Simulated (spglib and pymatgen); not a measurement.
Na2Yb2B2TeO10: monoclinic, a = 6.3967 Å, b = 10.1832 Å, c = 6.8122 Å, α = 90.00°, β = 103.40°, γ = 90.00°.

Give the spacings of the planes (201) and (1 3 -1) and the angle between them.

d(201) = 2.594 Å, d(1 3 -1) = 2.838 Å, angle between normals 80.1°; both lie in the zone [-1 1 2].

Give the spacings of the planes (2 -2 1) and (2 -1 1) and the angle between them.

d(2 -2 1) = 2.312 Å, d(2 -1 1) = 2.514 Å, angle between normals 12.7°; both lie in the zone [-1 0 2].

Give the spacings of the planes (3 -2 2) and (-1 0 1) and the angle between them.

d(3 -2 2) = 1.526 Å, d(-1 0 1) = 5.174 Å, angle between normals 102.0°; both lie in the zone [-2 -5 -2].

Coordinates from mp-1194854 of the Materials Project (computed, not measured). By spglib and pymatgen, symprec 0.01 Å.
